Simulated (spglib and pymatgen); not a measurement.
```
CELL_PARAMETERS angstrom
      0.00000     3.83034     3.83034
      3.83034     0.00000     3.83034
      3.83034     3.83034     0.00000
ATOMIC_POSITIONS crystal
  Nd 0.00000 0.00000 0.00000
  In 0.25000 0.25000 0.25000
  Pt 0.62441 0.12677 0.62441
  Pt 0.62441 0.62441 0.12677
  Pt 0.62441 0.62441 0.62441
  Pt 0.12677 0.62441 0.62441
```

Problem. Determine the space group and list the independent atoms.

Solution. Cubic, point group -43m, Pearson symbol cF24; the primitive cell holds 6 atoms. Sites, in one of the equivalent choices of origin:

Space group F-43m (No. 216); a = 7.6607 Å, b = 7.6607 Å, c = 7.6607 Å, α = 90.00°, β = 90.00°, γ = 90.00°

| atom | site | symmetry | x | y | z |
|---|---|---|---|---|---|
| Nd | 4a | -43m | 0.0000 | 0.0000 | 0.0000 |
| In | 4d | -43m | 0.7500 | 0.7500 | 0.7500 |
| Pt | 16e | .3m | 0.3756 | 0.3756 | 0.3756 |

Coordinates from mp-1071890 of the Materials Project (computed, not measured). Worked out with spglib and pymatgen to 0.01 Å.
